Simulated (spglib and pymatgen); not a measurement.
```
La4Sb3
1.0
   -4.86026     4.86026     4.86026
    4.86026    -4.86026     4.86026
    4.86026     4.86026    -4.86026
La Sb
8 6
Cartesian
  4.17642  -0.68384   5.54410
  6.60655  -1.74629   1.74629
  0.68384   0.68384   0.68384
 -1.74629   1.74629   6.60655
  4.17642   0.68384  -0.68384
  1.74629   6.60655  -1.74629
  0.68384  -0.68384   4.17642
  3.11397   3.11397   3.11397
  0.00000   7.29039   1.21507
  0.00000   2.43013   3.64520
  1.21507   0.00000   7.29039
  3.64520   0.00000   2.43013
  7.29039   1.21507   0.00000
  2.43013   3.64520   0.00000
```

Question: Compute the reciprocal basis b1, b2, b3 (a_i·b_j = 2π δ_ij).

Answer: rows in 1/Å:
```
0.0000  0.6464  0.6464
0.6464  0.0000  0.6464
0.6464  0.6464  0.0000
```

Zone volume 0.5401 Å⁻³.

Question: How many irreducible k-points remain of a Γ-centred 8×8×8 mesh, with time reversal?

Answer: 29 of 512.

The structure is the DFT-relaxed one (GGA, GGA+U or r2SCAN) of Materials Project entry mp-1223. By spglib and pymatgen, symprec 0.01 Å.
